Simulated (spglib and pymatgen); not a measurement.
```cif
data_Na4P8S24Sb4
_chemical_formula_sum 'Na4 Sb4 P8 S24'
_space_group_name_H-M_alt 'P21/c'
_space_group_IT_number 14
_space_group_name_Hall '-P 2ybc'
_cell_length_a 11.42596
_cell_length_b 7.41002
_cell_length_c 11.93496
_cell_angle_alpha 90.000
_cell_angle_beta 108.959
_cell_angle_gamma 90.000
loop_
_atom_site_label
_atom_site_type_symbol
_atom_site_symmetry_multiplicity
_atom_site_Wyckoff_symbol
_atom_site_fract_x
_atom_site_fract_y
_atom_site_fract_z
_atom_site_occupancy
Na1 Na 4 e 0.40309 0.38856 0.12035 1
Sb1 Sb 4 e 0.13199 0.66072 0.32094 1
P1 P 4 e 0.24405 0.89999 0.16529 1
P2 P 4 e 0.24620 0.12159 0.29590 1
S1 S 4 e 0.82279 0.49056 0.08476 1
S2 S 4 e 0.65792 0.19638 0.22444 1
S3 S 4 e 0.12429 0.30651 0.19590 1
S4 S 4 e 0.42005 0.20998 0.36615 1
S5 S 4 e 0.31250 0.99418 0.04330 1
S6 S 4 e 0.06420 0.80873 0.11004 1
```

Problem. Do the factor-group analysis of the Γ-point phonons.

Solution. Point group 2/m, 40 atoms in the primitive cell, 120 modes. Γ = 30Ag + 30Bg + 30Au + 30Bu. Acoustic: Au + 2Bu. IR active: 29Au + 28Bu. Raman active: 30Ag + 30Bg. Silent: none. (Labels as in phonopy's character tables, standard setting.)

Structure: Materials Project mp-554384, relaxed with DFT. By spglib and pymatgen, symprec 0.01 Å.
